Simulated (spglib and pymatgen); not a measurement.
Y₄CdPd: one structure

Space group F-43m (No. 216); a = b = c = 13.734 Å, α = β = γ = 90.00°

```json
[
 {"atom": "Y", "site": "16e", "symmetry": ".3m", "x": "0.6459", "y": "0.6459", "z": "0.6459"},
 {"atom": "Y", "site": "24f", "symmetry": "2.mm", "x": "0.0000", "y": "0.0000", "z": "0.1900"},
 {"atom": "Y", "site": "24g", "symmetry": "2.mm", "x": "0.0652", "y": "0.2500", "z": "0.2500"},
 {"atom": "Cd", "site": "16e", "symmetry": ".3m", "x": "0.4184", "y": "0.4184", "z": "0.4184"},
 {"atom": "Pd", "site": "16e", "symmetry": ".3m", "x": "0.8555", "y": "0.8555", "z": "0.8555"}
]
```

Problem. List the spots of the zero-order Laue zone for the beam along [001].

Solution. one of each Friedel pair, out to 0.44 1/Å (kinematic intensities, thin crystal, no double diffraction; above 0.5 % of the strongest):

```json
[
 {"hkl": "420", "g (1/Å)": "0.326", "d (Å)": "3.071", "I (%)": "1.0"},
 {"hkl": "4 -2 0", "g (1/Å)": "0.326", "d (Å)": "3.071", "I (%)": "1.0"},
 {"hkl": "240", "g (1/Å)": "0.326", "d (Å)": "3.071", "I (%)": "1.0"},
 {"hkl": "2 -4 0", "g (1/Å)": "0.326", "d (Å)": "3.071", "I (%)": "1.0"},
 {"hkl": "440", "g (1/Å)": "0.412", "d (Å)": "2.428", "I (%)": "100"},
 {"hkl": "4 -4 0", "g (1/Å)": "0.412", "d (Å)": "2.428", "I (%)": "100"},
 {"hkl": "600", "g (1/Å)": "0.437", "d (Å)": "2.289", "I (%)": "0.7"},
 {"hkl": "060", "g (1/Å)": "0.437", "d (Å)": "2.289", "I (%)": "0.7"}
]
```

The structure is the DFT-relaxed one (GGA, GGA+U or r2SCAN) of Materials Project entry mp-1207818. Analysis: spglib and pymatgen, 0.01 Å.
